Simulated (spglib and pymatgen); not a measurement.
# Fe11Si5 structure problem

The cell below is in an arbitrary setting: basis, origin, orientation and order of atoms are not standard.

```
Fe11Si5
1.0
   -2.21067     0.89368     7.45151
    6.68642    -3.69866    -1.67999
    0.81512     3.41538    -4.27506
Fe Si
11 5
Direct
  0.32759   0.68585   0.11162
  0.33323   0.43867   0.37008
  0.83323   0.19149   0.12290
  0.83323   0.68585   0.61726
  0.32759   0.68585   0.61726
  0.83323   0.93867   0.37008
  0.33887   0.19149   0.62854
  0.33887   0.19149   0.12290
  0.83323   0.19149   0.61726
  0.83323   0.68585   0.12290
  0.33323   0.93867   0.37008
  0.83323   0.43867   0.87008
  0.33323   0.93867   0.87008
  0.83323   0.43867   0.37008
  0.83323   0.93867   0.87008
  0.33323   0.43867   0.87008
```

Task: Determine the space group and list the independent atoms.

Result: Cubic, point group m-3m, Pearson symbol cP16; the primitive cell holds 16 atoms. Sites, in one of the equivalent choices of origin:

Space group Pm-3m (No. 221); a = 5.532 Å, b = 5.532 Å, c = 5.532 Å, α = 90.00°, β = 90.00°, γ = 90.00°

| atom | site | symmetry | x | y | z |
|---|---|---|---|---|---|
| Fe | 8g | .3m | 0.2528 | 0.2528 | 0.2528 |
| Fe | 3d | 4/mm.m | 0.0000 | 0.0000 | 0.5000 |
| Si | 1b | m-3m | 0.5000 | 0.5000 | 0.5000 |
| Si | 3c | 4/mm.m | 0.0000 | 0.5000 | 0.5000 |
| Si | 1a | m-3m | 0.0000 | 0.0000 | 0.0000 |

The structure is the DFT-relaxed one (GGA, GGA+U or r2SCAN) of Materials Project entry mp-19800. Worked out with spglib and pymatgen to 0.01 Å.
